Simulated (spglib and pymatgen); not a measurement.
**LaCu₂Ni₃ structure problem**

```
CELL_PARAMETERS angstrom
      5.04136     0.00000     0.00000
     -2.52068     4.36595     0.00000
      0.00000     0.00000     3.92775
ATOMIC_POSITIONS crystal
  La 0.00000 0.00000 0.00000
  Cu 0.33333 0.66667 0.00000
  Cu 0.66667 0.33333 0.00000
  Ni 0.50000 0.00000 0.50000
  Ni 0.50000 0.50000 0.50000
  Ni 0.00000 0.50000 0.50000
```

Q: Compute the reciprocal basis b1, b2, b3 (a_i·b_j = 2π δ_ij).

A: rows in 1/Å:
```
1.2463  0.7196  0.0000
0.0000  1.4391  0.0000
0.0000  0.0000  1.5997
```

Zone volume 2.869 Å⁻³.

Q: Reduce the Γ-centred 12×12×12 Monkhorst–Pack mesh by symmetry and time reversal: how many points are left?

A: 133 of 1728.

Q: Which high-symmetry points and path would a band plot use?

A: One answer among several that fit: the path of Hinuma et al. (seekpath, lattice type hP2): Γ–M, M–K, K–Γ, Γ–A, A–L, L–H, H–A, L–M, H–K.

| point | k1 | k2 | k3 |
|---|---|---|---|
| Γ | 0.0000 | 0.0000 | 0.0000 |
| M | 0.5000 | 0.0000 | 0.0000 |
| K | 0.3333 | 0.3333 | 0.0000 |
| A | 0.0000 | 0.0000 | 0.5000 |
| L | 0.5000 | 0.0000 | 0.5000 |
| H | 0.3333 | 0.3333 | 0.5000 |

Structure: Materials Project mp-1222916, relaxed with DFT. By spglib and pymatgen, symprec 0.01 Å.
